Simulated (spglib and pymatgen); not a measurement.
In$_{2}$Te$_{3}$ in F-43m

```cif
data_In72Te108
_chemical_formula_sum 'In72 Te108'
_space_group_name_H-M_alt 'F-43m'
_space_group_IT_number 216
_space_group_name_Hall 'F -4 2 3'
_cell_length_a 18.97441
_cell_length_b 18.97441
_cell_length_c 18.97441
_cell_angle_alpha 90.000
_cell_angle_beta 90.000
_cell_angle_gamma 90.000
loop_
_atom_site_label
_atom_site_type_symbol
_atom_site_symmetry_multiplicity
_atom_site_Wyckoff_symbol
_atom_site_fract_x
_atom_site_fract_y
_atom_site_fract_z
_atom_site_occupancy
In1 In 48 h 0.07925 0.07925 0.25354 1
In2 In 24 g 0.25000 0.25000 0.58140 1
Te1 Te 24 f 0.00000 0.00000 0.34774 1
Te2 Te 48 h 0.15549 0.15549 0.99153 1
Te3 Te 16 e 0.32584 0.32584 0.32584 1
Te4 Te 16 e 0.65689 0.65689 0.65689 1
Te5 Te 4 a 0.00000 0.00000 0.00000 1
```

Task: How many optical modes are there at Γ, of which symmetry, and which show in IR and Raman spectra?

Result: Point group -43m, 45 atoms in the primitive cell, 135 modes. Γ = 8A1 + 2A2 + 10E + 14T1 + 21T2. Acoustic: T2. IR active: 20T2. Raman active: 8A1 + 10E + 20T2. Silent: 2A2 + 14T1. (Labels as in phonopy's character tables, standard setting.)

Task: State what symmetry allows for the dielectric, piezoelectric and elastic tensors.

Result: 
| Property | Value |
|---|---|
| Point group | -43m |
| Centre of inversion | no |
| Chiral (Sohncke) group | no |
| Spontaneous polarisation | forbidden |
| Dielectric tensor | 1 independent; non-zero ε11, ε22, ε33 |
| Piezoelectric tensor | 1 independent; non-zero d14, d25, d36 |
| Elastic tensor | 3 independent; non-zero C11, C12, C13, C22, C23, C33, C44, C55, C66 |

(Cartesian frame: a along x, b in the xy plane; Voigt indices.)

Structure: Materials Project mp-622511, relaxed with DFT. By spglib and pymatgen, symprec 0.01 Å.
